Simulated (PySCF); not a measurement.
Gas-phase reaction: CH3NH2 + CH2 = (CH3)2NH

Method: PySCF energies (xtb for GFN2) plus ideal-gas RRHO corrections (1 bar). † marks an energy on the PBE0/def2-TZVP geometry and frequencies; other levels use their own. CCSD(T) freezes the core. 6-31G* has spherical d functions here. Open shells (unrestricted): CH2 (multiplicity 3); the rest are closed-shell singlets. GFN2 has no spin-polarisation term. B3LYP is the form with VWN-RPA correlation. CCSD(T) isn't extrapolated to the basis-set limit; its ΔH°(298 K) is -377.4 kJ in def2-SVP and -376.8 kJ in def2-TZVPP. The harmonic model lacks anharmonicity and excited electronic states, which grow with temperature; levels with a mode under 35 cm⁻¹ are left out. Internal rotation in CH3NH2, (CH3)2NH is treated as a harmonic vibration of one conformer, which makes the entropy rough.

ΔH° and ΔS° at 298 K: B3LYP/6-31G* -398 kJ, -165 J/K; CCSD(T)/def2-SVP† -377 kJ, -164 J/K; GFN2-xTB -579 kJ, -163 J/K; HF/6-31G* -258 kJ, -165 J/K; PBE/def2-SVP -409 kJ, -164 J/K; PBE0/def2-TZVP -383 kJ, -164 J/K.

Problem. With the heat capacities included, give log10 K (1 bar) at 500, 800, 1600, 2000, 2500 K from B3LYP/6-31G*, CCSD(T)/def2-SVP†, GFN2-xTB, HF/6-31G*, PBE/def2-SVP, PBE0/def2-TZVP.

Solution. 
| T (K) | B3LYP/6-31G* | CCSD(T)/def2-SVP† | GFN2-xTB | HF/6-31G* | PBE/def2-SVP | PBE0/def2-TZVP |
|---|---|---|---|---|---|---|
| 500 | 32.9 | 30.8 | 51.9 | 18.3 | 34.0 | 31.3 |
| 800 | 17.2 | 15.9 | 29.1 | 8.0 | 17.9 | 16.2 |
| 1600 | 4.2 | 3.6 | 10.2 | -0.4 | 4.6 | 3.8 |
| 2000 | 1.7 | 1.2 | 6.5 | -2.1 | 2.0 | 1.3 |
| 2500 | -0.3 | -0.7 | 3.6 | -3.3 | 0.0 | -0.6 |
